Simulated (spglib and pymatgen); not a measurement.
Space group Fm-3m (No. 225); a = 11.5643 Å, b = 11.5643 Å, c = 11.5643 Å, α = 90.00°, β = 90.00°, γ = 90.00°

```tsv
atom	site	symmetry	x	y	z
K	4b	m-3m	0.5000	0.5000	0.5000
Cs	8c	-43m	0.2500	0.2500	0.2500
Ce	4a	m-3m	0.0000	0.0000	0.0000
Cl	24e	4m.m	0.0000	0.0000	0.2378
```

Task: With the formal charges Cs +1, K +1, Ce +3, Cl -1, give the electrostatic site potentials and the Ewald energy per formula unit.

Result: Ewald energy -68.34 eV per Cs2KCeCl6 (-6594 kJ/mol). Potentials: K (4b) -10.00 V, Cs (8c) -6.70 V, Ce (4a) -20.98 V, Cl (24e) 8.39 V (zero of potential: the cell average). This is the point-charge term alone, without repulsion, polarisation or covalency.

Coordinates from mp-1112872 of the Materials Project (computed, not measured). Worked out with spglib and pymatgen to 0.01 Å.
